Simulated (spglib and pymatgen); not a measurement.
Space group Fm-3m (No. 225); a = 8.102 Å, b = 8.102 Å, c = 8.102 Å, α = 90.00°, β = 90.00°, γ = 90.00°

```csv
atom,site,symmetry,x,y,z
Hf,4a,m-3m,0.0000,0.0000,0.0000
V,4b,m-3m,0.5000,0.5000,0.5000
F,24e,4m.m,0.0000,0.0000,0.2455
```

**Question.** List the spots of the zero-order Laue zone for the beam along [110].

**Answer.** one of each Friedel pair, out to 0.60 1/Å (kinematic intensities, thin crystal, no double diffraction; above 0.5 % of the strongest):

| hkl | g (1/Å) | d (Å) | I (%) |
|---|---|---|---|
| 1 -1 1 | 0.214 | 4.678 | 5.9 |
| 1 -1 -1 | 0.214 | 4.678 | 5.9 |
| 002 | 0.247 | 4.051 | 100 |
| 2 -2 0 | 0.349 | 2.865 | 23 |
| 1 -1 3 | 0.409 | 2.443 | 2.8 |
| 1 -1 -3 | 0.409 | 2.443 | 2.8 |
| 2 -2 2 | 0.428 | 2.339 | 1.0 |
| 2 -2 -2 | 0.428 | 2.339 | 1.0 |
| 004 | 0.494 | 2.026 | 80 |
| 3 -3 1 | 0.538 | 1.859 | 1.6 |
| 3 -3 -1 | 0.538 | 1.859 | 1.6 |
| 2 -2 4 | 0.605 | 1.654 | 8.0 |
| 2 -2 -4 | 0.605 | 1.654 | 8.0 |

Coordinates from mp-557938 of the Materials Project (computed, not measured). Worked out with spglib and pymatgen to 0.01 Å.
